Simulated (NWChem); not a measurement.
# C3H5BO2; SMILES C=C1CB(O)O1

```xyz
11

C     -0.2366     2.2938     0.0000
C      0.0172     0.9905     0.0000
C      1.2325     0.0904     0.0000
B      0.0642    -0.9776     0.0000
O     -0.0788    -2.3095     0.0000
O     -0.9474    -0.0216     0.0000
H      0.5870     3.0080     0.0000
H     -1.2640     2.6622     0.0000
H      1.8642     0.1604    -0.8974
H      1.8642     0.1604     0.8974
H     -1.0030    -2.5858     0.0000
```
Atoms are numbered in this order, from 1.

Program: NWChem. Pople sets run with spherical d functions. Structure relaxed at the PBE0/def2-SVP level. GIAO values for the isolated, static molecule; σ is the absolute isotropic shielding, δ = σ(reference) − σ with the isolated reference molecule computed at the same levels (11B: boron trifluoride, 13C: tetramethylsilane, 1H: tetramethylsilane, 17O: water).

Task: Estimate the computed values for Hartree-Fock/6-31G*. Quantities: δ C2 (ppm); δ C3 (ppm); δ B4 (ppm); δ O5 (ppm); δ H7 (ppm); δ H8 (ppm); δ H11 (ppm).

Result: The δ C2 (ppm) is 153.6. The δ C3 (ppm) is 13.4, the δ B4 (ppm) is 23.0 and the δ O5 (ppm) comes out as 71.7. The δ H7 (ppm) comes out as 4.18, the δ H8 (ppm) is 4.74 and the δ H11 (ppm) comes out as 3.91.
